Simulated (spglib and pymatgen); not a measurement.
```yaml
crystal:
  lattice:
    - [-5.00254, 5.00254, 5.00254]
    - [5.00254, -5.00254, 5.00254]
    - [5.00254, 5.00254, -5.00254]
  atoms:
    - { symbol: Gd, position: [0.87500, 0.25000, 0.12500] }
    - { symbol: Gd, position: [0.75000, 0.37500, 0.62500] }
    - { symbol: Gd, position: [0.62500, 0.75000, 0.37500] }
    - { symbol: Gd, position: [0.25000, 0.12500, 0.87500] }
    - { symbol: Gd, position: [0.12500, 0.87500, 0.25000] }
    - { symbol: Gd, position: [0.37500, 0.62500, 0.75000] }
    - { symbol: Sb, position: [0.67340, 0.50000, 0.00000] }
    - { symbol: Sb, position: [0.50000, 0.00000, 0.17340] }
    - { symbol: Sb, position: [0.00000, 0.67340, 0.50000] }
    - { symbol: Sb, position: [0.32660, 0.32660, 0.32660] }
    - { symbol: Sb, position: [0.82660, 0.82660, 0.82660] }
    - { symbol: Sb, position: [0.00000, 0.17340, 0.50000] }
    - { symbol: Sb, position: [0.50000, 0.00000, 0.67340] }
    - { symbol: Sb, position: [0.17340, 0.50000, 0.00000] }
    - { symbol: Au, position: [0.37500, 0.25000, 0.62500] }
    - { symbol: Au, position: [0.75000, 0.87500, 0.12500] }
    - { symbol: Au, position: [0.12500, 0.75000, 0.87500] }
    - { symbol: Au, position: [0.25000, 0.62500, 0.37500] }
    - { symbol: Au, position: [0.62500, 0.37500, 0.25000] }
    - { symbol: Au, position: [0.87500, 0.12500, 0.75000] }
```

### Question
Give the reciprocal lattice vectors (with 2π) and the volume of the Brillouin zone.

### Answer
rows in 1/Å:
```
0.0000  0.6280  0.6280
0.6280  0.0000  0.6280
0.6280  0.6280  0.0000
```

Zone volume 0.4953 Å⁻³.

### Question
Reduce the Γ-centred 6×6×6 Monkhorst–Pack mesh by symmetry and time reversal: how many points are left?

### Answer
16 of 216.

Structure: Materials Project mp-1188599, relaxed with DFT. Worked out with spglib and pymatgen to 0.01 Å.
